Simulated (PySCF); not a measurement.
Gas-phase reaction: BHCl2 + BH3 = 2 BH + 2 HCl

Computed with PySCF and rigid-rotor harmonic-oscillator thermochemistry at 1 bar. † marks an energy on the PBE0/def2-TZVP geometry and frequencies; other levels use their own. CCSD(T) freezes the core. All species are closed-shell singlets. CCSD(T) isn't extrapolated to the basis-set limit; its ΔH°(298 K) is 853.5 kJ in def2-SVP and 828.3 kJ in def2-TZVPP. The harmonic model lacks anharmonicity and excited electronic states, which grow with temperature; levels with a mode under 35 cm⁻¹ are left out.

| level | ΔE electronic, kJ | ΔH°(298 K), kJ | ΔS°(298 K), J/K | ΔG°(1400 K), kJ |
|---|---|---|---|---|
| CCSD(T)/def2-TZVPP† | 859 | 828 | 261 | 451 |
| M06-2X/def2-TZVP† | 924 | 893 | 261 | 515 |
| PBE0/def2-TZVP | 948 | 917 | 261 | 540 |
| LDA/def2-TZVP† | 1029 | 998 | 261 | 621 |
| ωB97M-V/def2-TZVP† | 908 | 877 | 261 | 500 |
ΔH° is lowest at CCSD(T)/def2-TZVPP† and highest at LDA/def2-TZVP†. No reference value is set beside these.
